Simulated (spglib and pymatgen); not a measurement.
Given:

```
CELL_PARAMETERS angstrom
      6.36252    -1.86018     0.00000
      6.36252     1.86018     0.00000
     -3.24574     0.00000     5.71305
ATOMIC_POSITIONS crystal
  Cr 0.00000 0.00000 0.00000
  Rh 0.73984 0.73984 0.72453
  Rh 0.26016 0.26016 0.27547
  Se 0.63269 0.63269 0.97157
  Se 0.36731 0.36731 0.02843
  Se 0.87205 0.87205 0.54276
  Se 0.12795 0.12795 0.45724
```

Find the space group, the conventional cell and the occupied Wyckoff positions.

Monoclinic, point group 2/m, Pearson symbol mS14; the primitive cell holds 7 atoms. Sites, in one of the equivalent choices of origin:

Space group C2/m (No. 12); a = 12.7250 Å, b = 3.7204 Å, c = 6.5707 Å, α = 90.00°, β = 119.60°, γ = 90.00°

```
atom  site  symmetry       x       y       z
----  ----  --------  ------  ------  ------
Cr      2a       2/m  0.0000  0.0000  0.0000
Rh      4i         m  0.2602  0.0000  0.2755
Se      4i         m  0.3673  0.0000  0.0284
Se      4i         m  0.1280  0.0000  0.4572
```

Structure: Materials Project mp-1077996, relaxed with DFT. (spglib and pymatgen; tolerance 0.01 Å.)
